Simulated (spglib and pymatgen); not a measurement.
# Al₃(BRu₂)₂ structure problem

```yaml
crystal:
  lattice:
    - [8.48216, 0.00000, 0.00000]
    - [0.00000, 8.48216, 0.00000]
    - [0.00000, 0.00000, 2.93109]
  atoms:
    - { symbol: Al, position: [0.00000, 0.00000, 0.50000] }
    - { symbol: Al, position: [0.50000, 0.50000, 0.50000] }
    - { symbol: Al, position: [0.34619, 0.00000, 0.50000] }
    - { symbol: Al, position: [0.65381, 0.00000, 0.50000] }
    - { symbol: Al, position: [0.00000, 0.34619, 0.50000] }
    - { symbol: Al, position: [0.00000, 0.65381, 0.50000] }
    - { symbol: B, position: [0.30568, 0.30568, 0.50000] }
    - { symbol: B, position: [0.69432, 0.69432, 0.50000] }
    - { symbol: B, position: [0.69432, 0.30568, 0.50000] }
    - { symbol: B, position: [0.30568, 0.69432, 0.50000] }
    - { symbol: Ru, position: [0.82382, 0.82382, 0.00000] }
    - { symbol: Ru, position: [0.17618, 0.17618, 0.00000] }
    - { symbol: Ru, position: [0.17618, 0.82382, 0.00000] }
    - { symbol: Ru, position: [0.82382, 0.17618, 0.00000] }
    - { symbol: Ru, position: [0.75508, 0.50000, 0.00000] }
    - { symbol: Ru, position: [0.24492, 0.50000, 0.00000] }
    - { symbol: Ru, position: [0.50000, 0.75508, 0.00000] }
    - { symbol: Ru, position: [0.50000, 0.24492, 0.00000] }
```

Problem. Write the same structure as an XYZ file.

Solution. 
```xyz
18
Lattice="8.4822 0.0000 0.0000 0.0000 8.4822 0.0000 0.0000 0.0000 2.9311" Properties=species:S:1:pos:R:3 pbc="T T T"
Al     0.0000     0.0000     1.4655
Al     4.2411     4.2411     1.4655
Al     2.9364     0.0000     1.4655
Al     5.5457     0.0000     1.4655
Al     0.0000     2.9364     1.4655
Al     0.0000     5.5457     1.4655
B      2.5928     2.5928     1.4655
B      5.8893     5.8893     1.4655
B      5.8893     2.5928     1.4655
B      2.5928     5.8893     1.4655
Ru     6.9878     6.9878     0.0000
Ru     1.4944     1.4944     0.0000
Ru     1.4944     6.9878     0.0000
Ru     6.9878     1.4944     0.0000
Ru     6.4047     4.2411     0.0000
Ru     2.0775     4.2411     0.0000
Ru     4.2411     6.4047     0.0000
Ru     4.2411     2.0775     0.0000
```

Structure: Materials Project mp-541849, relaxed with DFT. (spglib and pymatgen; tolerance 0.01 Å.)
